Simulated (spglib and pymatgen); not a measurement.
NaH4ClO2 structure problem

Space group P2₁/c (No. 14); a = 6.4617 Å, b = 10.1851 Å, c = 6.6038 Å, α = γ = 90.00°, β = 114.80°

```
atom  site  symmetry       x       y       z
----  ----  --------  ------  ------  ------
Na      4e         1  0.0277  0.8318  0.4546
H       4e         1  0.2240  0.0905  0.2785
H       4e         1  0.3627  0.2021  0.4355
H       4e         1  0.3814  0.4763  0.2486
H       4e         1  0.7467  0.0392  0.1182
Cl      4e         1  0.7050  0.3854  0.2909
O       4e         1  0.2082  0.1804  0.3271
O       4e         1  0.2311  0.5089  0.2320
```

Problem. Compute the powder pattern for Co Kα radiation (λ = 1.79026 Å).

Solution. Simulated powder pattern, Co Kα, λ = 1.79026 Å (kinematic, ideal powder, no thermal factors, no anomalous dispersion; the 30 strongest lines at most, above 1 %, up to 2θ = 90°):

| 2θ (°) | d (Å) | I/Imax (%) | hkl |
|---|---|---|---|
| 17.56 | 5.866 | 26 | (100) |
| 19.96 | 5.166 | 11 | (011) |
| 20.29 | 5.083 | 13 | (110) |
| 26.67 | 3.881 | 40 | (021) |
| 26.92 | 3.846 | 13 | (120) |
| 27.71 | 3.737 | 25 | (-1 2 1) |
| 31.22 | 3.326 | 34 | (111) |
| 31.62 | 3.285 | 14 | (-1 0 2) |
| 33.89 | 3.071 | 20 | (-2 1 1) |
| 34.75 | 2.997 | 24 | (002) |
| 35.28 | 2.954 | 21 | (031) |
| 35.47 | 2.938 | 37 | (130) |
| 35.54 | 2.933 | 26 | (200) |
| 36.10 | 2.889 | 21 | (-1 3 1) |
| 37.98 | 2.751 | 33 | (-2 0 2) |
| 39.39 | 2.656 | 64 | (-2 1 2) |
| 40.55 | 2.583 | 16 | (022) |
| 41.16 | 2.546 | 8.9 | (040) |
| 41.24 | 2.542 | 11 | (220) |
| 42.98 | 2.443 | 100 | (131) |
| 44.56 | 2.361 | 8.0 | (-1 3 2) |
| 52.77 | 2.014 | 34 | (-1 2 3) |
| 53.90 | 1.975 | 29 | (-3 2 1) |
| 54.55 | 1.953 | 7.6 | (-2 2 3) |
| 55.88 | 1.910 | 15 | (-1 5 1) |
| 58.15 | 1.842 | 7.5 | (-1 3 3) |
| 59.21 | 1.812 | 12 | (-3 3 1) |
| 61.16 | 1.760 | 20 | (202) |
| 66.47 | 1.633 | 7.3 | (061) |
| 74.27 | 1.483 | 7.7 | (014) |

The structure is the DFT-relaxed one (GGA, GGA+U or r2SCAN) of Materials Project entry mp-504600. (spglib and pymatgen; tolerance 0.01 Å.)
